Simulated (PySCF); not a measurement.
Computed shifts of a molecule C2H5NO2Si, PySCF with PBE/pcSseg-1, GIAO, gas phase, atoms alike by connectivity averaged where their shifts nearly agree, in ppm (number of nuclei): ¹³C: 164.8 (1), 96.7 (1). ¹⁵N: 265.8 (1). ²⁹Si: -34.3 (1). ¹H: 7.82 (1), 6.23 (1), 5.74 (1), 5.73 (1), 5.41 (1). References: ¹³C against TMS (σ = 182.0 ppm); ¹⁵N against NH3 (σ = 267.0 ppm); ²⁹Si against TMS (σ = 335.4 ppm); ¹⁷O against H2O (σ = 334.3 ppm); ¹H against TMS (σ = 31.49 ppm), references at their B3LYP-D3(BJ)/def2-TZVP geometries, non-relativistic. Geometry optimised at B3LYP-D3(BJ)/def2-SVP. Other conformers were not sampled.

Question: Which molecule gave these data?
A. N[SiH]1OC=CO1
B. O[Si]1(O)C=NC1
C. C1=N[SiH2]OCO1
D. O=C/N=C/O[SiH3]

Answer: C, C1=N[SiH2]OCO1
